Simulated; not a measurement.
## Parameter sweep on Rb2CuF4 (I4/mmm, 7 atoms in the cell)

```xyz
7
Lattice="-2.0481 2.0481 6.4709 2.0481 -2.0481 6.4709 2.0481 2.0481 -6.4709" Properties=species:S:1:pos:R:3 pbc="T T T"
Rb     0.0000     0.0000     4.6153
Rb     0.0000     0.0000     8.3265
Cu     0.0000     0.0000     0.0000
F      0.0000     0.0000     1.8683
F      0.0000     0.0000    11.0735
F      0.0000     2.0481     0.0000
F      2.0481     0.0000     0.0000
```
Moments meant for the start (each program seeds them in its own way; μB, in the order of the atoms Rb Rb Cu F F F F): 0.0 0.0 1.0 0.0 0.0 0.0 0.0.

Base run A: LDA (PW92), default PAW files made with PBE, self-consistent single point.

Its settings: kpoints.mp_grid.grid = 7 7 7; hamiltonian.xc = lda; hamiltonian.pseudopotentials = {kind: paw} (the program's default PAW files); magnetization.spin_polarized = true; scf.occupations.method = methfessel_paxton; scf.occupations.width = 0.2 eV.

The starting cell comes from a database of computed structures (which also holds hypothetical and non-ambient phases and stackings), without a prior relaxation at this level. Its lattice was rescaled by a random factor within 2.5 % of one. With one magnetic atom in the cell only a parallel order is possible. The program's pressure includes its estimate of the finite-basis (Pulay) stress.

ΔF is the free energy per atom less that of run A. 

Run A gave: pressure (GPa) 0.28; largest force (eV/Å) 0.488; size of the net moment (μB/atom) 0.14; TS (meV/atom) -0.4.

Runs:
- B: scf.occupations.width = 0.002 eV
- C: scf.occupations.width = 0.01 eV
- D: scf.occupations.width = 0.025 eV
- E: scf.occupations.width = 0.05 eV
- F: scf.occupations.width = 0.1 eV
- G: scf.occupations.width = 0.15 eV
- H: scf.occupations.width = 0.3 eV
- I: scf.occupations.width = 0.5 eV
- J: scf.occupations.width = 0.8 eV

Task: What does run H change against A?

Result: The free energy is nearly the same (within 1 meV/atom), the pressure hardly changes (0.28 to 0.29 GPa), the largest force goes from 0.488 to 0.501 eV/Å and the size of the net moment hardly changes (0.14 to 0.15 μB/atom).

Task: What does run J change against A?

Result: The free energy rises by 2.2 meV/atom, the pressure goes from 0.28 to -0.11 GPa, the largest force goes from 0.488 to 0.457 eV/Å and the size of the net moment goes from 0.14 to 0.07 μB/atom.

```json
[
 {"run": "A", "ΔF (meV/atom)": "0.00", "pressure (GPa)": "0.28", "largest force (eV/Å)": "0.488", "size of the net moment (μB/atom)": "0.14", "TS (meV/atom)": "-0.4"},
 {"run": "B", "ΔF (meV/atom)": "0.15", "pressure (GPa)": "0.28", "largest force (eV/Å)": "0.487", "size of the net moment (μB/atom)": "0.14", "TS (meV/atom)": "0.0"},
 {"run": "C", "ΔF (meV/atom)": "0.13", "pressure (GPa)": "0.28", "largest force (eV/Å)": "0.487", "size of the net moment (μB/atom)": "0.14", "TS (meV/atom)": "0.0"},
 {"run": "D", "ΔF (meV/atom)": "0.08", "pressure (GPa)": "0.28", "largest force (eV/Å)": "0.487", "size of the net moment (μB/atom)": "0.14", "TS (meV/atom)": "0.1"},
 {"run": "E", "ΔF (meV/atom)": "0.01", "pressure (GPa)": "0.28", "largest force (eV/Å)": "0.487", "size of the net moment (μB/atom)": "0.14", "TS (meV/atom)": "0.2"},
 {"run": "F", "ΔF (meV/atom)": "-0.10", "pressure (GPa)": "0.28", "largest force (eV/Å)": "0.481", "size of the net moment (μB/atom)": "0.14", "TS (meV/atom)": "0.1"},
 {"run": "G", "ΔF (meV/atom)": "-0.07", "pressure (GPa)": "0.28", "largest force (eV/Å)": "0.480", "size of the net moment (μB/atom)": "0.14", "TS (meV/atom)": "-0.2"},
 {"run": "H", "ΔF (meV/atom)": "0.29", "pressure (GPa)": "0.29", "largest force (eV/Å)": "0.501", "size of the net moment (μB/atom)": "0.15", "TS (meV/atom)": "-1.2"},
 {"run": "I", "ΔF (meV/atom)": "1.19", "pressure (GPa)": "0.25", "largest force (eV/Å)": "0.507", "size of the net moment (μB/atom)": "0.14", "TS (meV/atom)": "-1.9"},
 {"run": "J", "ΔF (meV/atom)": "2.2", "pressure (GPa)": "-0.11", "largest force (eV/Å)": "0.457", "size of the net moment (μB/atom)": "0.07", "TS (meV/atom)": "-6.5"}
]
```

Keys are those of the program.
